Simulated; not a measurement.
# Relaxing random alloy of the zinc-blende GaAs-GaSb line, x = 0.625 (64 atoms)

Wanted: the relaxed structure of random alloy of the zinc-blende GaAs-GaSb line, x = 0.625 (64 atoms) and its electronic structure.

Program: an electronic-structure code. Level of theory: Kohn-Sham DFT, PBE, PAW (set soft_2), plane waves. Results are calculated unless marked as measured.

**1. Starting point**

The cell holds 64 atoms: 32 Ga, 12 As and 20 Sb. Its edges and angles: a = 12.075 Å, b = 12.075 Å, c = 12.075 Å, α = 90.0°, β = 90.0°, γ = 90.0°. It derives from GaAs (zinc-blende GaAs-GaSb) and GaSb, repeated 2×2×2. Zinc-blende GaAs-GaSb: 64 atoms, 20 of 32 As sites given to Sb at random, cell and internal coordinates interpolated linearly between the end members (Vegard's rule); not relaxed, displaced by a Gaussian of 0.02 Å. Lattice constants are starting values near those of PBE.

What the set-up can't give: The host structure and its lattice constant were typed by rule, without a check against the phase diagram. Spin–orbit coupling is left out, which matters for the levels of the heavy elements.

**2. Single point at the start**

A single point comes first, to see the forces before anything moves.

Input file input.yaml:

```yaml
crystal:
  lattice:
    - [12.075, 0.0, 0.0]
    - [0.0, 12.075, 0.0]
    - [0.0, 0.0, 12.075]
  atoms:
    - { symbol: Ga, position: [0.00269, 0.99899, 0.99913] }
    - { symbol: As, position: [0.12322, 0.12643, 0.12119] }
    - { symbol: Ga, position: [0.00289, 0.24874, 0.25053] }
    - { symbol: Sb, position: [0.12459, 0.37742, 0.37159] }
    - { symbol: Ga, position: [0.24947, 0.99936, 0.25188] }
    - { symbol: Sb, position: [0.37318, 0.12471, 0.37355] }
    - { symbol: Ga, position: [0.25007, 0.25097, 0.99818] }
    - { symbol: Sb, position: [0.3769, 0.37649, 0.12583] }
    - { symbol: Ga, position: [0.00149, 0.99887, 0.4998] }
    - { symbol: Sb, position: [0.12345, 0.12456, 0.62588] }
    - { symbol: Ga, position: [0.99885, 0.24934, 0.74886] }
    - { symbol: As, position: [0.1236, 0.37389, 0.87498] }
    - { symbol: Ga, position: [0.24815, 0.00039, 0.75275] }
    - { symbol: Sb, position: [0.37623, 0.12468, 0.87353] }
    - { symbol: Ga, position: [0.24876, 0.2528, 0.50008] }
    - { symbol: Sb, position: [0.37394, 0.37532, 0.62848] }
    - { symbol: Ga, position: [0.0002, 0.50102, 0.0005] }
    - { symbol: As, position: [0.12442, 0.62311, 0.12442] }
    - { symbol: Ga, position: [0.99965, 0.75097, 0.25139] }
    - { symbol: As, position: [0.12654, 0.87547, 0.37647] }
    - { symbol: Ga, position: [0.24875, 0.50208, 0.25085] }
    - { symbol: Sb, position: [0.37451, 0.62581, 0.37487] }
    - { symbol: Ga, position: [0.25187, 0.75252, 0.00362] }
    - { symbol: Sb, position: [0.37269, 0.87261, 0.12416] }
    - { symbol: Ga, position: [0.00027, 0.50145, 0.50052] }
    - { symbol: Sb, position: [0.12165, 0.62449, 0.62637] }
    - { symbol: Ga, position: [0.00038, 0.75126, 0.74963] }
    - { symbol: Sb, position: [0.12467, 0.87531, 0.87568] }
    - { symbol: Ga, position: [0.25033, 0.5002, 0.74889] }
    - { symbol: Sb, position: [0.37563, 0.6252, 0.87687] }
    - { symbol: Ga, position: [0.25199, 0.75031, 0.49938] }
    - { symbol: As, position: [0.37394, 0.8757, 0.62513] }
    - { symbol: Ga, position: [0.49943, 7.0e-05, 0.99897] }
    - { symbol: As, position: [0.62616, 0.12426, 0.12703] }
    - { symbol: Ga, position: [0.50067, 0.25098, 0.24819] }
    - { symbol: Sb, position: [0.62528, 0.37623, 0.37342] }
    - { symbol: Ga, position: [0.74956, 5.0e-05, 0.24773] }
    - { symbol: Sb, position: [0.87552, 0.1264, 0.37358] }
    - { symbol: Ga, position: [0.75058, 0.24783, 0.99994] }
    - { symbol: Sb, position: [0.87232, 0.37686, 0.12568] }
    - { symbol: Ga, position: [0.49996, 0.99872, 0.50211] }
    - { symbol: Sb, position: [0.62826, 0.12192, 0.62705] }
    - { symbol: Ga, position: [0.5027, 0.25056, 0.74801] }
    - { symbol: Sb, position: [0.62643, 0.3747, 0.874] }
    - { symbol: Ga, position: [0.74796, 0.00091, 0.75131] }
    - { symbol: As, position: [0.87397, 0.12586, 0.8731] }
    - { symbol: Ga, position: [0.75133, 0.25008, 0.49969] }
    - { symbol: Sb, position: [0.87483, 0.37644, 0.62624] }
    - { symbol: Ga, position: [0.50088, 0.50023, 0.00013] }
    - { symbol: Sb, position: [0.62602, 0.62539, 0.12613] }
    - { symbol: Ga, position: [0.49949, 0.74597, 0.25172] }
    - { symbol: As, position: [0.62862, 0.87573, 0.37483] }
    - { symbol: Ga, position: [0.74977, 0.4998, 0.25003] }
    - { symbol: As, position: [0.87314, 0.62414, 0.37335] }
    - { symbol: Ga, position: [0.75041, 0.74951, 0.00082] }
    - { symbol: As, position: [0.87471, 0.87663, 0.12535] }
    - { symbol: Ga, position: [0.50363, 0.49686, 0.49893] }
    - { symbol: Sb, position: [0.62649, 0.62919, 0.62459] }
    - { symbol: Ga, position: [0.50007, 0.74963, 0.75221] }
    - { symbol: As, position: [0.62452, 0.87613, 0.87447] }
    - { symbol: Ga, position: [0.74789, 0.50052, 0.75083] }
    - { symbol: As, position: [0.87714, 0.62482, 0.87398] }
    - { symbol: Ga, position: [0.75093, 0.7504, 0.50046] }
    - { symbol: Sb, position: [0.87488, 0.87692, 0.62561] }
kpoints:
  mp_grid: { grid: [2, 2, 2] }
hamiltonian:
  xc: pbe
scf:
  occupations: { method: fermi_dirac, width: 0.1 }
output:
  forces: true
```

Command:

```console
> dft run input.yaml --threads 6 --pin off --max-ram 102400MiB --backend cuda --events-out ev --progress --plain --runs-dir out
```

Numbers of over 12 decimals in the logs are rounded to 6 here.

What it wrote:

```text
Engine: dft, x86_64-unknown-linux-gnu
Pseudopotentials: kind: paw
Pseudopotential: Ga, paw, valence charge 13, recommended cutoff 420 eV (normal), Ga.paw
Pseudopotential: As, paw, valence charge 15, recommended cutoff 420 eV (normal), As.paw
Pseudopotential: Sb, paw, valence charge 15, recommended cutoff 420 eV (normal), Sb.paw
Functional definition: PBE
  parameter kappa = 0.804
  parameter beta = 0.066725
  exchange = pbe_x(kappa = kappa, mu = beta*pi^2/3)
  correlation = pbe_c(beta = beta)
concurrent solve slots: 4 of 6 are kept, ahead of what memory takes: no pass of the eigensolver takes more rounds on 4
device memory: the entry about to start is reckoned to put 22.7 GiB on a device that reports 78.6 GiB free
GPU FFT provider: cuFFT
GPU libraries: cuBLAS 13.8.2, cuFFT 12.4.0, cuSOLVER 12.3.4
Crystal: 64 atoms, lattice volume = 1760.603 Å³
Basis set: ecut = 420 eV, 34457 PW (Γ), exchange–correlation on 162×162×162 points (8 copies of the dense FFT grid, shifted against one another)
Bands: 512, of which v1, the nominal top of the filled ones, is band 448 counted from 1 (447 counted from 0)
Symmetry: 1 space group operations
Space group: P1 (ITA 1), of the structure as read, at distance tolerance 1.2e-4 Å
k-points: 8
Non-local potential: Ga, projectors of the file, l = 0: 2, l = 1: 2, l = 2: 3, l = 3: 1
Non-local potential: As, projectors of the file, l = 0: 2, l = 1: 2, l = 2: 3, l = 3: 1
Non-local potential: Sb, projectors of the file, l = 0: 2, l = 1: 2, l = 2: 2, l = 3: 2
PAW form: soft (Blöchl's): semilocal exchange-correlation on the pseudo side does not see the compensation charge
PAW one-centre angular grid: Ga, 590 points (default); XC on 64 Gauss nodes
PAW one-centre angular grid: As, 590 points (default); XC on 64 Gauss nodes
PAW one-centre angular grid: Sb, 590 points (default); XC on 64 Gauss nodes
Initial density: superposition of atomic densities (neutral atoms: chi_scale 0, normalization atom), corrected by the library's trained network
Initial wavefunctions: pseudopotential atomic-orbital guess
GPU buffer pool allocated for 531441 grid points (all kernels)
GPU transforms: local potential and band sums: pruned to the plane-wave sphere, on 81×81×81
Functional: x = pbe(κ = 0.804, μ = 0.219515), c = pbe(β = 0.066725)
SCF iter   1: F=—  HF=-309031.341235 eV  |F-HF|=—  |Δ(HF+E_count)|=         —  Δρ=1.59e-3  dr2=9.57e-2  ethr=1.77e-3  ⟨swp⟩=6.1  Hψ=15177  notcnv=0
preconditioner: auto → Resta (q_TF=auto, 2.438 Å⁻¹)  ε∞=3.6  [insulator: Δε(μ)=0.357 eV  Ē_g=13.184 eV  σ=0.100 eV  W_gap=0.62  n_scr=436 (ndim 8)  ℏωp=21.2 eV  f_vac=0.103  D(μ)=2.62/eV (n_scr^D=0)  ε∞_Penn≈3.6]
SCF iter   2: F=—  HF=-309031.286761 eV  |F-HF|=—  |Δ(HF+E_count)|=   5.45e-2  Δρ=8.82e-4  dr2=2.20e-2  ethr=1.07e-5  ⟨swp⟩=2.0  Hψ=7089  notcnv=0  defer=4
SCF iter   3: F=—  HF=-309031.288081 eV  |F-HF|=—  |Δ(HF+E_count)|=   1.32e-3  Δρ=4.28e-4  dr2=5.95e-3  ethr=2.45e-6  ⟨swp⟩=2.0  Hψ=6308  notcnv=0  defer=4
SCF iter   4: F=—  HF=-309031.291664 eV  |F-HF|=—  |Δ(HF+E_count)|=   3.58e-3  Δρ=1.53e-4  dr2=9.21e-4  ethr=6.64e-7  ⟨swp⟩=2.0  Hψ=6309  notcnv=0  defer=4
SCF iter   5: F=—  HF=-309031.286654 eV  |F-HF|=—  |Δ(HF+E_count)|=   5.01e-3  Δρ=7.03e-5  dr2=1.50e-4  ethr=1.03e-7  ⟨swp⟩=2.0  Hψ=6309  notcnv=0  defer=4
SCF iter   6: F=—  HF=-309031.286896 eV  |F-HF|=—  |Δ(HF+E_count)|=   2.42e-4  Δρ=2.58e-5  dr2=2.80e-5  ethr=1.68e-8  ⟨swp⟩=2.0  Hψ=7403  notcnv=0  defer=4
SCF iter   7: F=—  HF=-309031.293737 eV  |F-HF|=—  |Δ(HF+E_count)|=   6.84e-3  Δρ=1.04e-5  dr2=3.54e-6  ethr=3.12e-9  ⟨swp⟩=2.0  Hψ=7483  notcnv=0  defer=4
SCF iter   8: F=—  HF=-309031.293742 eV  |F-HF|=—  |Δ(HF+E_count)|=   5.08e-6  Δρ=3.36e-6  dr2=2.39e-7  ethr=3.95e-10  ⟨swp⟩=2.0  Hψ=7403  notcnv=0  defer=4
SCF iter   9: F=-309031.293742 eV  HF=-309031.293742 eV  |F-HF|=1.25e-8  |Δ(HF+E_count)|=   3.70e-7  Δρ=1.42e-6  dr2=4.47e-8  ethr=1.12e-11  ⟨swp⟩=4.0  Hψ=14819  notcnv=0
SCF 1 converged in 9 iterations: F = -309031.293742 eV  dr2 = 4.47e-8
  greatest PAW one-centre occupation: 0.999 electrons in one spin orbital (limit 2), on the As atom at site 51 (counted from 0), in its partial waves of l = 2
SCF converged after 9 iterations
Free energy (F): -309031.293742 eV
Harris-Foulkes:  -309031.293742 eV  (|F-HF|=1.25e-8)
Internal energy: -309031.194704 eV  (E = F + TS)
E sigma→0 (E₀):  -309031.244223 eV
Entropy (-TS):   -0.099038 eV (-1.547 meV/atom)
Fermi energy:    7.411697 eV
--- Per-component energies (eV) ---
  E_band       = -9427.218873
  E_kinetic    = 9062.420680
  E_local      = -127584.609328  (includes V_loc(G=0)·N_el)
  E_nonlocal   = 12793.267505
  E_hartree    = 60651.393844
  E_xc         = -5912.548407
  E_vxc        = -4707.673767  (∫ρ·V_xc dr)
  E_paw        = -177186.741287  (= ΣΔE_a)
  E_vpaw       = -20293.398752  (= ΣTr[D̂ρ^β])
  E_aug_tail   = -0.003792  (compensation charges beyond the density's cutoff)
  E_ewald      = -80854.373922
  E_smearing   = -0.099038  (= −TS)
  E_closure    = 0.000000  (closes the sum)
  Σ components = -309031.293742   (vs F -309031.293742, Δ=0.00e0)
--- Forces (eV/Å), atoms counted from 1 ---
  atom   1  Ga    -0.92754592     0.78531374     0.62596693
  atom   2  As     0.17305883    -0.10598379     0.26431001
  atom   3  Ga     0.22615110    -0.34853161    -0.90393251
  atom   4  Sb    -0.03826380    -0.06972010     0.36030640
  atom   5  Ga    -1.16511861    -0.03018839    -0.34316774
  atom   6  Sb     0.28478208     0.13141515     0.27105265
  atom   7  Ga    -0.94362630     0.05116509     0.07499182
  atom   8  Sb    -0.38170709    -0.00483624    -0.16818694
  atom   9  Ga     0.35468454    -0.39118747    -0.62475879
  atom  10  Sb     0.27708452     0.03147964    -0.14888218
  atom  11  Ga    -0.03158554     0.08590569     1.17392667
  atom  12  As     0.04201592     0.10357382    -0.02749138
  atom  13  Ga     0.64398871    -0.46743164    -0.77144180
  atom  14  Sb     0.03478406     0.18689882    -0.00184363
[...]
atom  63  Ga     0.18148661     0.14430113    -1.23437924
  atom  64  Sb    -0.01364772    -0.11371693     0.01531034
  max |Σ_I F_I| component: 8.93e-6 eV/Å
```

Wall time 6.7 s (1 × NVIDIA H100 80GB HBM3 with 6 threads of AMD EPYC 7R13 (Zen 3), shared host); peak memory 1.5 GiB.

The column dr2 measures how far the density is from self-consistency, as an energy; F and HF (Harris–Foulkes) agree once it is small.

That memory is the host's; the program planned up to 22.7 GiB on the GPU.

Read from the output:

- free energy: -309031.2937 eV
- free energy per atom: -4828.6140 eV/atom
- SCF cycles: 9
- r.m.s. force component: 0.434 eV/Å
- longest force: 1.39 eV/Å
- Fermi energy: 7.412 eV

The r.m.s. force component of 0.43 eV/Å sets the starting point.

Length of the force by element:

```csv
element,coordination,atoms,mean length of the force (eV/Å),spread,least,most
As,all,12,0.236,0.0853,0.115,0.359
Ga,all,32,0.917,0.376,0.0991,1.39
Sb,all,20,0.398,0.196,0.0882,0.940
```

**3. Cell and atoms relaxed**

The cell is relaxed with the atoms, since the starting lattice needn't suit this functional.

Edit input.yaml of step 2 so:

```diff
@@ -15 +15,5 @@
   forces: true
+relax:
+  f_tol: 0.04
+  max_steps: 150
+  cell: {}
```

What it wrote:

```text
[...]
GPU FFT provider: cuFFT
GPU libraries: cuBLAS 13.8.2, cuFFT 12.4.0, cuSOLVER 12.3.4
Crystal: 64 atoms, lattice volume = 1760.603 Å³
Basis set: ecut = 420 eV, 34457 PW (Γ), exchange–correlation on 162×162×162 points (8 copies of the dense FFT grid, shifted against one another)
Bands: 538, of which v1, the nominal top of the filled ones, is band 448 counted from 1 (447 counted from 0)
Symmetry: 1 space group operations
[...]
k-points: 8
[...]
GPU buffer pool allocated for 531441 grid points (all kernels)
[...]
SCF iter   1: F=—  HF=-309031.339773 eV  |F-HF|=—  |Δ(HF+E_count)|=         —  Δρ=1.59e-3  dr2=9.54e-2  ethr=1.77e-3  ⟨swp⟩=6.0  Hψ=15813  notcnv=0
[...]
SCF iter   9: F=-309031.293742 eV  HF=-309031.293742 eV  |F-HF|=3.66e-8  |Δ(HF+E_count)|=   3.58e-7  Δρ=1.26e-6  dr2=4.14e-8  ethr=1.12e-11  ⟨swp⟩=4.0  Hψ=15020  notcnv=0
SCF 1 converged in 9 iterations: F = -309031.293742 eV  dr2 = 4.14e-8
[...]
relax step   1: F+E_penalty+E_count = -309031.29374238 eV  Δ(F+E_penalty+E_count) = +0.000e0 eV  max|allowed force component| = 1.258e0 eV/Å  Δτ_max = 0.0000 Å  P = +0.673 GPa  Ω = 1760.603 Å³  (9 SCF iters, dr2 threshold 1.00e-7 eV, accepted)
[...]
relax step   2: F+E_penalty+E_count = -309033.47531305 eV  Δ(F+E_penalty+E_count) = -2.182e0 eV  max|allowed force component| = 2.998e-1 eV/Å  Δτ_max = 0.1949 Å  P = -0.532 GPa  Ω = 1784.475 Å³  energy of the carried Pulay correction = -5.092e-3 eV  (8 SCF iters, dr2 threshold 6.40e-6 eV, accepted)
[...]
relax step   3: F+E_penalty+E_count = -309033.60879474 eV  Δ(F+E_penalty+E_count) = -1.335e-1 eV  max|allowed force component| = 2.046e-2 eV/Å  Δτ_max = 0.0482 Å  P = -0.086 GPa  Ω = 1768.417 Å³  energy of the carried Pulay correction = -1.674e-3 eV  (7 SCF iters, dr2 threshold 5.62e-6 eV, accepted)
[...]
relax step   4: F+E_penalty+E_count = -309033.61106681 eV  Δ(F+E_penalty+E_count) = -2.272e-3 eV  max|allowed force component| = 3.700e-3 eV/Å  Δτ_max = 0.0051 Å  P = -0.005 GPa  Ω = 1765.487 Å³  energy of the carried Pulay correction = -1.047e-3 eV  (7 SCF iters, dr2 threshold 2.79e-8 eV, accepted)
[...]
relax step   5: F+E_penalty+E_count = -309033.61233215 eV  Δ(F+E_penalty+E_count) = -1.265e-3 eV  max|allowed force component| = 3.701e-3 eV/Å  Δτ_max = 0.0000 Å  P = -0.006 GPa  Ω = 1765.487 Å³  stress off target by 8.09e-3 GPa  SCF on the basis re-selected at this cell (its energy is not comparable with the rows above)  (7 SCF iters)
basis re-selected at this cell: Δ(F+E_penalty+E_count) = -1.265e-3 eV, ΔP = -0.001 GPa vs the last step (what re-selecting the basis moved, of the pressure what is left beyond the Pulay correction that the steps carried, after the strain that the cell walked since its last selection, [...]
SCF converged after 7 iterations
Free energy (F): -309033.612332 eV
[...]
Internal energy: -309033.500292 eV  (E = F + TS)
E sigma→0 (E₀):  -309033.556312 eV
Entropy (-TS):   -0.112040 eV (-1.751 meV/atom)
Fermi energy:    7.408241 eV
[...]
--- Forces (eV/Å), atoms counted from 1 ---
  atom   1  Ga    -0.00076850    -0.00339693     0.00166971
  atom   2  As    -0.00146953    -0.00065302    -0.00029294
  atom   3  Ga     0.00263425    -0.00062431     0.00058120
  atom   4  Sb    -0.00066461     0.00086757    -0.00156041
  atom   5  Ga    -0.00012524    -0.00053748    -0.00106535
  atom   6  Sb    -0.00113174     0.00071437    -0.00155552
  atom   7  Ga     0.00143516     0.00030955     0.00144276
  atom   8  Sb    -0.00049074     0.00033292    -0.00051554
  atom   9  Ga     0.00171359    -0.00158237    -0.00159940
  atom  10  Sb    -0.00203465    -0.00010144     0.00074173
  atom  11  Ga     0.00137148     0.00119237     0.00099502
  atom  12  As    -0.00064619     0.00023272     0.00073139
  atom  13  Ga     0.00370104    -0.00118028    -0.00304450
  atom  14  Sb    -0.00235211     0.00069240     0.00016950
[...]
atom  63  Ga    -0.00039602    -0.00134444     0.00022131
  atom  64  Sb    -0.00116082    -0.00016144    -0.00051256
  max |Σ_I F_I| component: 1.22e-6 eV/Å
--- Stress (GPa, compression-positive) ---
       -0.006301       0.000155       0.001102
        0.000155      -0.006585      -0.001150
        0.001102      -0.001150      -0.006370
  P = ⅓ Tr σ = -0.0064 GPa (-0.064 kbar)
--- Band table (eV; the first three rows and the last of 8) ---
[...]
--- Relaxed structure (4 steps of the walk, 4 accepted, 1 SCFs on fresh bases) ---
  F+E_penalty+E_count = -309033.61233215 eV   max|allowed force component| = 3.701e-3 eV/Å   (the final SCF, on the basis selected at the relaxed cell)
  cell:  # Å, volume = 1765.4871 Å³
    - [12.085701, -2.57355730000847e-5, 0.000426841]
    - [-2.57355730000847e-5, 12.086952, 0.000427548]
    - [0.000426841, 0.000427548, 12.085814]
  atoms:
    - { symbol: Ga, position: [-0.00648634, 1.004396, 1.006898] }
    - { symbol: As, position: [0.120425, 0.122394, 0.122800] }
    - { symbol: Ga, position: [0.00528488, 0.243567, 0.242289] }
    - { symbol: Sb, position: [0.122591, 0.377515, 0.370685] }
[...]
- { symbol: Sb, position: [0.873493, 0.873762, 0.625258] }
```

Wall time 19 s (1 × NVIDIA H100 80GB HBM3 with 6 threads); peak memory 1.7 GiB.

That memory is the host's; the program planned up to 23.1 GiB on the GPU.

The program notes that the band table was not solved further than the SCF left it.

The steps of the relaxation:

```csv
step,energy less that of the first step (eV),largest force component (eV/Å),pressure (GPa),volume (Å³)
1,0.0000,1.2583,0.67,1760.60
2,-2.1816,0.2998,-0.53,1784.47
3,-2.3151,0.0205,-0.09,1768.42
4,-2.3173,0.0037,-0.01,1765.49
5*,-2.3186,0.0037,-0.01,1765.49
```

Relaxation steps marked * repeat the geometry before them on a plane-wave basis chosen anew for their cell, so energy and pressure can jump there.

```csv
cell as run,before,after,change
a (Å),12.075,12.086,+0.1 %
b (Å),12.075,12.087,+0.1 %
c (Å),12.075,12.086,+0.1 %
volume (Å³/atom),27.51,27.59,+0.3 %
```

The atoms that moved most (Å, as changes of fractional coordinates times the final cell):

```csv
atom,dx,dy,dz,length
Ga11,0.000,-0.011,0.185,0.185
Ga61,0.113,0.108,0.096,0.184
Ga13,0.119,-0.098,-0.099,0.183
Ga51,0.087,0.145,0.047,0.175
Ga7,-0.166,-0.043,0.025,0.174
Ga29,-0.115,-0.084,0.098,0.172
Ga63,0.001,0.027,-0.169,0.171
Ga5,-0.156,0.008,-0.055,0.166
```

The relaxation changed the energy by -36.2 meV/atom, and atoms moved by 0.11 Å r.m.s., 0.18 Å at most.

**4. Distances and neighbours after relaxation**

Bonds before and after, by the cutoffs listed below:

```csv
pair,bonds before,bonds after,mean before (Å),mean after (Å),spread before (Å),spread after (Å)
Ga-Sb,80,80,2.615,2.670,0.028,0.017
Ga-As,48,48,2.614,2.533,0.024,0.023
```

Density 5.23 g/cm³, 27.59 Å³ an atom.

Pair distribution functions g(r), in bins of 0.2 Å:

```csv
r (Å),total,Ga-Ga,Ga-Sb,Ga-As,Sb-Sb,Sb-As,As-As
2.40,0.17,0.00,0.00,0.90,0.00,0.00,0.00
2.60,6.12,0.00,11.85,12.85,0.00,0.00,0.00
2.80,0.14,0.00,0.44,0.00,0.00,0.00,0.00
3.00,0.00,0.00,0.00,0.00,0.00,0.00,0.00
3.20,0.00,0.00,0.00,0.00,0.00,0.00,0.00
3.40,0.00,0.00,0.00,0.00,0.00,0.00,0.00
3.60,0.00,0.00,0.00,0.00,0.00,0.00,0.00
3.80,0.00,0.00,0.00,0.00,0.00,0.00,0.00
4.00,0.56,2.25,0.00,0.00,0.00,0.00,0.00
4.20,3.78,5.80,0.00,0.00,6.80,9.91,14.30
4.40,2.81,6.15,0.00,0.00,7.66,4.21,1.04
4.60,0.07,0.27,0.00,0.00,0.00,0.00,0.00
4.80,0.79,0.00,1.30,2.02,0.00,0.00,0.00
5.00,3.60,0.00,7.45,6.82,0.00,0.00,0.00
5.20,0.86,0.00,1.73,1.71,0.00,0.00,0.00
5.40,0.00,0.00,0.00,0.00,0.00,0.00,0.00
5.60,0.00,0.00,0.00,0.00,0.00,0.00,0.00
5.80,0.17,0.60,0.00,0.00,0.00,0.17,0.00
6.00,1.19,1.94,0.00,0.00,2.81,3.07,2.18
6.20,0.43,1.04,0.00,0.00,0.65,0.61,1.03
6.40,0.79,0.03,1.32,1.94,0.00,0.00,0.00
6.60,1.88,0.00,3.84,3.60,0.00,0.00,0.00
6.80,0.38,0.00,0.89,0.56,0.00,0.00,0.00
7.00,0.00,0.00,0.00,0.00,0.00,0.00,0.00
7.20,0.72,2.25,0.00,0.00,0.20,0.50,2.21
7.40,3.42,5.38,0.00,0.00,8.60,8.59,6.56
7.60,0.88,1.99,0.30,0.59,0.56,0.98,0.17
7.80,1.71,0.00,3.58,3.18,0.00,0.00,0.00
```

Bonds by pair of elements; cutoffs follow the first minimum of g(r), held within bounds set by covalent radii, and pairs that aren't listed don't count as bonded:

```csv
pair A-B,cutoff (Å),bonds,mean length (Å),spread (Å),shortest (Å),B about A,A about B
Ga-Sb,3.08,80,2.67,0.017,2.63,2.5,4
Ga-As,2.98,48,2.53,0.023,2.48,1.5,4
```

How many atoms have how many bonded neighbours:

```csv
element,mean,4
As,4,12
Ga,4,32
Sb,4,20
```

Bond angles, per cent of each kind in bins of 5°:

```csv
angle (°),Ga-Sb-Ga,As-Ga-Sb,Sb-Ga-Sb,Ga-As-Ga,As-Ga-As
100–105,2.5,1.1,9.2,0.0,0.0
105–110,56.7,46.6,76.3,61.1,21.4
110–115,39.2,52.3,14.5,37.5,67.9
115–120,1.7,0.0,0.0,1.4,10.7
```

Bond angles (no mean is given where the spread exceeds 20°):

```csv
angle,count,mean (°),spread (°)
Ga-Sb-Ga,120,110,2.2
As-Ga-Sb,88,110,2.1
Sb-Ga-Sb,76,108,2.1
Ga-As-Ga,72,110,2
As-Ga-As,28,112,1.9
```

Rings of the network by King's shortest-path rule, up to 12 atoms, one path for each pair of neighbours; H, halogens, alkali and alkaline-earth atoms are left out, and the last column divides by all other atoms, bonded or not:

```csv
ring size (atoms),rings,per network atom
6,127,1.98
```

For some of the pairs, g(r) has its first main peak near 4.32 Å (Ga-Ga), 2.67 Å (Ga-Sb), 2.53 Å (Ga-As), 4.30 Å (Sb-Sb), 4.27 Å (Sb-As) and 4.22 Å (As-As). With the cutoffs above, all As atoms have 4, all Ga atoms have 4 and all Sb atoms have 4 bonded neighbours. The Ga-Sb-Ga angle averages 110° with a spread of 2°. All rings counted have 6 atoms.

(Continued in part 2 of 2.)

[Logs are printed without paths, hosts, clocks, repeated set-up lines and the standing remarks that a program may print on its own settings, such as how far it seeks lower states.]

[Hosts, paths, dates, database ids (printed as entryN), source tags and the programs' standing remarks are cut or masked in the printed files.]
